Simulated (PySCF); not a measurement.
Level of theory: TPSSh-D3(BJ)/def2-TZVP // CAM-B3LYP-D3(BJ)/def2-TZVP (PySCF 2.14.0). Gas-phase values, no solvent. One relaxed conformer stands for a flexible species; it need not be the lowest. Delta-SCF ions had no search for a lower state. Excitations are Tamm–Dancoff values on a coarser integration grid. The basis has no diffuse functions, so Rydberg states are missing or too high.

Reference species (SMILES): `CC(=O)CC#N` (neutral, multiplicity 1).

S1–T1 gap (TDA): 0.63 eV
vertical ionisation energy (Delta-SCF): 9.97 eV

Changed species: `C/C(O)=C\C#N`.

Question: Give the shifts of the S1–T1 gap (TDA) and vertical ionisation energy (Delta-SCF).

Answer: the S1–T1 gap (TDA) rises by 1.72 eV, to 2.35 eV; the vertical ionisation energy (Delta-SCF) drops by 0.84 eV, to 9.13 eV.
